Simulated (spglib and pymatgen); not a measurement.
Space group Ima2 (No. 46); a = 7.368 Å, b = 10.252 Å, c = 7.478 Å, α = β = γ = 90.00°

| atom | site | symmetry | x | y | z |
|---|---|---|---|---|---|
| Ti | 4b | m.. | 0.2500 | 0.7348 | 0.2506 |
| Tl | 4b | m.. | 0.2500 | 0.3539 | 0.4076 |
| W | 4a | ..2 | 0.0000 | 0.0000 | 0.4869 |
| O | 8c | 1 | 0.5659 | 0.1279 | 0.3243 |
| O | 4b | m.. | 0.2500 | 0.4336 | 0.0068 |
| O | 8c | 1 | 0.0646 | 0.6227 | 0.1906 |
| F | 4b | m.. | 0.7500 | 0.1814 | 0.0083 |

### Question
Which lines does a powder of this crystal give with Co Kα radiation (λ = 1.79026 Å)?

### Answer
Simulated powder pattern, Co Kα, λ = 1.79026 Å (kinematic, ideal powder, no thermal factors, no anomalous dispersion; the 30 strongest lines at most, above 1 %, up to 2θ = 90°):

| 2θ (°) | d (Å) | I/Imax (%) | hkl |
|---|---|---|---|
| 17.04 | 6.041 | 40 | (011) |
| 17.21 | 5.983 | 14 | (110) |
| 27.70 | 3.739 | 37 | (002) |
| 28.26 | 3.667 | 49 | (121) |
| 32.80 | 3.171 | 38 | (112) |
| 33.07 | 3.145 | 100 | (211) |
| 33.48 | 3.108 | 71 | (031) |
| 33.57 | 3.100 | 8.2 | (130) |
| 34.48 | 3.021 | 21 | (022) |
| 34.82 | 2.991 | 39 | (220) |
| 39.89 | 2.624 | 9.6 | (202) |
| 43.38 | 2.422 | 8.2 | (013) |
| 45.07 | 2.336 | 15 | (222) |
| 49.34 | 2.144 | 19 | (123) |
| 49.86 | 2.124 | 8.3 | (321) |
| 50.36 | 2.104 | 14 | (240) |
| 52.50 | 2.024 | 13 | (213) |
| 52.78 | 2.014 | 13 | (033) |
| 52.81 | 2.013 | 8.6 | (312) |
| 58.15 | 1.842 | 12 | (400) |
| 58.45 | 1.833 | 32 | (242) |
| 60.22 | 1.784 | 8.6 | (114) |
| 60.87 | 1.767 | 13 | (233) |
| 61.66 | 1.747 | 6.9 | (152) |
| 65.60 | 1.652 | 9.0 | (402) |
| 68.79 | 1.585 | 21 | (431) |
| 70.34 | 1.554 | 7.2 | (062) |
| 72.69 | 1.510 | 7.3 | (044) |
| 83.91 | 1.339 | 13 | (271) |
| 88.39 | 1.284 | 8.1 | (235) |

The structure is the DFT-relaxed one (GGA, GGA+U or r2SCAN) of Materials Project entry mp-690560. (spglib and pymatgen; tolerance 0.01 Å.)
